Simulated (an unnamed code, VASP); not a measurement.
# NiO: VASP beside the unnamed code, part 3 of 3

Wanted: the spread between two codes on one cell, functional and k mesh.

VASP 6.6.1 and the unnamed code.

So far: The structure; the unnamed code: zone-centre phonons, PBEsol, DFT+U; VASP: zone-centre phonons, PBEsol, DFT+U; Side by side.

## (5) the unnamed code: relaxation of cell and atoms, PBEsol with D3(BJ), DFT+U

Level of this step: the unnamed code beside VASP: Kohn-Sham DFT, plane waves, PBEsol with D3(BJ), DFT+U (unnamed code).

The relaxed volume is the usual yardstick between codes: its relative difference is about their pressure difference at one cell divided by the bulk modulus. The cell compared in this pair holds 17.35 Å³, against 17.51 Å³ for the pair before.

The cell comes out of the VASP series on this material, whose earlier steps may have relaxed, scaled or displaced it; both programs get it as it stands.

Contents of input.yaml:

```yaml
crystal:
  lattice:
    - [0.0, 2.0547793106, 2.0547793106]
    - [2.0547793106, 0.0, 2.0547793106]
    - [2.0547793106, 2.0547793106, 0.0]
  atoms:
    - { symbol: Ni, position: [0.0, 0.0, 0.0], spin: 1.0 }
    - { symbol: O, position: [0.5, 0.5, 0.5] }
hamiltonian:
  xc: pbesol
  pseudopotentials: { kind: paw }
  dispersion: d3bj
  hubbard: { sites: [{ species: Ni, l: d, u_eff: 6.2 }] }
magnetization:
  spin_polarized: true
kpoints:
  mp_grid: { grid: [8, 8, 8] }
scf:
  occupations: { method: gaussian, width: 0.03 }
relax:
  f_tol: 0.01
  max_steps: 60
  cell: { stress_tol: 0.05 }
output:
  forces: true
  stress: true
```

On the command line:

```
$ dft run input.yaml --threads 4 --pin off --max-ram 9216MiB --backend cpu --events-out ev --progress --plain --runs-dir out
```

Numbers of over 12 decimals in the logs are rounded to 6 here.

What it wrote:

```text
[...]
Crystal: 2 atoms, lattice volume = 17.351 Å³
Basis set: ecut = 420 eV, 331 PW (Γ), exchange–correlation on 40×40×40 points (8 copies of the dense FFT grid, shifted against one another)
Bands: 17, of which v1, the nominal top of the filled ones, is band 12 counted from 1 (11 counted from 0)
Symmetry: 48 space group operations
[...]
0.000000       0.021838       0.000000
       -0.000000       0.000000       0.021838
  P = ⅓ Tr σ = 0.0218 GPa (0.218 kbar)
--- Relaxed structure (5 steps of the walk, 5 accepted, 2 SCFs on fresh bases) ---
[...]
cell:  # Å, volume = 18.2750 Å³
    - [0, 2.090623, 2.090623]
    - [2.090623, 0, 2.090623]
    - [2.090623, 2.090623, 0]
  atoms:
    - { symbol: Ni, position: [0, 0, 0] }
    - { symbol: O, position: [0.5, 0.5, 0.5] }
[key lines of the parts left out:]
SCF converged after 6 iterations
Magnetization: 2.0000 μB (13.0000 up, 11.0000 down)
Free energy (F): -6363.625429 eV
Fermi energy:    14.530862 eV
```

Run time: 8.1 s. Hardware: 4 threads of Intel Xeon Platinum 8259CL at 2.50GHz (Skylake/Cascade Lake), shared host; peak memory 0.44 GiB; 24 s of CPU time.

## (6) VASP: relaxation of cell and atoms, PBEsol with D3(BJ), DFT+U

The same cell, functional, mesh and smearing now go to VASP, with its own data sets and cutoff.

Contents of INCAR:

```
SYSTEM = NiO
PREC = Accurate
ENCUT = 520
EDIFF = 1E-07
NELM = 100
ISMEAR = 0
SIGMA = 0.03
LREAL = .FALSE.
ALGO = Normal
GGA = PS
IVDW = 12
NBANDS = 15
ISPIN = 2
MAGMOM = 1 0
LDAU = .TRUE.
LDAUTYPE = 2
LDAUL = 2 -1
LDAUU = 6.2 0
LDAUJ = 0 0
LDAUPRINT = 1
LASPH = .TRUE.
LMAXMIX = 4
LORBIT = 11
LWAVE = .FALSE.
LCHARG = .FALSE.
KPAR = 2
IBRION = 2
NSW = 50
ISIF = 3
EDIFFG = -0.002
```

Contents of POSCAR:

```
NiO
1.0
    0.0000000000      2.0547793106      2.0547793106
    2.0547793106      0.0000000000      2.0547793106
    2.0547793106      2.0547793106      0.0000000000
Ni O
1 1
Direct
    0.0000000000      0.0000000000      0.0000000000
    0.5000000000      0.5000000000      0.5000000000
```

Contents of KPOINTS:

```
Automatic mesh
0
Gamma
8 8 8
0 0 0
```

Potentials, in the order of the species: Ni and O (PBE family, release 64).

On the command line:

```
$ mpirun -np 2 vasp_std
```

What it wrote:

```text
[banner, memory and clock lines left out]
running    2 mpi-ranks, on    1 nodes
[...]
[... a notice as in an earlier step ...]

 LDA part: xc-table for (Slater+PW92), standard interpolation
 POSCAR, INCAR and KPOINTS ok, starting setup
[...]
entering main loop
       N       E                     dE             d eps       ncg     rms          rms(c)
DAV:   1     0.803223815650E+02    0.80322E+02   -0.75987E+03  1820   0.135E+03
DAV:   2    -0.566042529846E+01   -0.85983E+02   -0.75982E+02  1936   0.259E+02
DAV:   3    -0.100195724618E+02   -0.43591E+01   -0.42705E+01  1957   0.650E+01
DAV:   4    -0.100550131719E+02   -0.35441E-01   -0.35435E-01  2119   0.575E+00
[...]
DAV:  14    -0.109924185770E+02   -0.50375E-05   -0.21691E-05  2044   0.527E-02    0.476E-03
DAV:  15    -0.109924186807E+02   -0.10363E-06   -0.91027E-07  2010   0.144E-02    0.241E-03
DAV:  16    -0.109924186906E+02   -0.99230E-08   -0.63162E-08  1098   0.255E-03
   1 F= -.11445733E+02 E0= -.11445733E+02  d E =-.114457E+02  mag=     2.0000
[...]
DAV:   1    -0.109923594671E+02    0.59214E-04   -0.20373E-04  1873   0.289E-01    0.309E-02
DAV:   2    -0.109923447145E+02    0.14753E-04   -0.29718E-05  1978   0.140E-01    0.196E-02
DAV:   3    -0.109923437288E+02    0.98567E-06   -0.20310E-06  1924   0.167E-02    0.129E-02
DAV:   4    -0.109923435973E+02    0.13148E-06   -0.10507E-07  1447   0.540E-03    0.451E-03
DAV:   5    -0.109923435113E+02    0.86016E-07   -0.65924E-08  1045   0.470E-03
   2 F= -.11445732E+02 E0= -.11445732E+02  d E =0.134785E-05  mag=     2.0000
 trial-energy change:    0.000001  1 .order    0.000001   -0.000002    0.000004
 step:   0.2996(harm=  0.2996)  dis= 0.00000  next Energy=   -11.445733 (dE=-0.249E-06)
[...]
N       E                     dE             d eps       ncg     rms          rms(c)
DAV:   1    -0.109924041024E+02   -0.60505E-04   -0.97588E-05  1866   0.200E-01    0.211E-02
DAV:   2    -0.109923970693E+02    0.70330E-05   -0.14125E-05  1957   0.987E-02    0.141E-02
DAV:   3    -0.109923965562E+02    0.51318E-06   -0.96656E-07  1797   0.120E-02    0.911E-03
DAV:   4    -0.109923965047E+02    0.51437E-07   -0.53821E-08  1150   0.461E-03
   3 F= -.11445733E+02 E0= -.11445733E+02  d E =0.125639E-06  mag=     2.0000
[...]
reached required accuracy - stopping structural energy minimisation
```

Hardware: 2 MPI ranks of Intel Xeon Platinum 8488C (Sapphire Rapids), shared host.

From OUTCAR (step 6):

```text
 Edisp (eV)   -0.45339

 Edisp (eV)   -0.45334

  Total      -0.00228    -0.00228    -0.00228     0.00000    -0.00000     0.00000
  in kB      -0.21028    -0.21028    -0.21028     0.00000    -0.00000     0.00000
  external pressure =       -0.21 kB  Pullay stress =        0.00 kB

 POSITION                                       TOTAL-FORCE (eV/Angst)
 -----------------------------------------------------------------------------------
      0.00000      0.00000      0.00000        -0.000000      0.000000      0.000000
      2.05471      2.05471      2.05471         0.000000      0.000000     -0.000000
 -----------------------------------------------------------------------------------
    total drift:                                0.000000     -0.000000     -0.000000

  FREE ENERGIE OF THE ION-ELECTRON SYSTEM (eV)
  ---------------------------------------------------
  free  energy   TOTEN  =       -11.4457327312 eV

  energy  without entropy=      -11.4457327312  energy(sigma->0) =      -11.44573273

 reached required accuracy - stopping structural energy minimisation

 magnetization (x)
# of ion       s       p       d       tot
------------------------------------------
    1        0.011   0.014   1.785   1.810
    2        0.020   0.168   0.000   0.188
--------------------------------------------------
tot          0.031   0.183   1.785   1.998

[... 1 part as in an earlier step ...]

[... 2 further parts left out ...]
[key lines of the parts left out:]
E-fermi :   7.5967
```

## (7) Comparison

What differs besides the data sets and the points named for the pairs above, as far as they apply: both relaxations stop at a tolerance, which leaves soft axes loose, and VASP keeps its plane-wave basis; the unnamed code adds a Pulay correction to the stress that steers its cell, VASP none; site moments are counted in spheres of each program's own size. Total energies have different zeros and are not compared.

Compared:

| quantity | unnamed code | VASP | difference |
| --- | --- | --- | --- |
| volume (Å³) | 18.27 | 17.35 | +5.34 % |
| edge a after relaxation, in the typed setting (Å) | 2.957 | 2.906 | +1.75 % |
| total moment (μB) | 2.00 | 2.00 | 0.00 |
| moment on Ni1 (μB) | 1.71 | 1.81 | -0.10 |
| moment on O2 (μB) | 0.21 | 0.19 | +0.03 |

The walks stopped with 0.02 GPa left in the unnamed code and -0.02 GPa in VASP; each walk ends within a tolerance, so the volume difference is uncertain by about these residues over the bulk modulus, most in soft cells.

## (8) Results

| Quantity | Value |
| --- | --- |
| difference in mode 4 to 6 (zone-centre phonons, PBEsol, DFT+U) | 7.1 % |
| difference in moment on Ni1 (relaxation of cell and atoms, PBEsol with D3(BJ), DFT+U) | -0.098 μB |
| difference in volume (relaxation of cell and atoms, PBEsol with D3(BJ), DFT+U) | +5.3 % |

What this shows: The difference in mode 4 to 6 is 7.1 % (zone-centre phonons, PBEsol, DFT+U), beyond the 3 % picked in this series as the mark of a large difference. Among the rows given in per cent, the largest difference of the relaxation of cell and atoms, PBEsol with D3(BJ), DFT+U pair is in volume, +5.3 %. How closely two codes agree says nothing of how well the functional describes the real material.

[Lines on the potential files, build, host, timing and source positions are cut from VASP's logs without a mark.]

[Logs are printed without paths, hosts, clocks, repeated set-up lines and the standing remarks that a program may print on its own settings, such as how far it seeks lower states.]

[Hosts, paths, dates, database ids (printed as entryN), source tags and the programs' standing remarks are cut or masked in the printed files.]
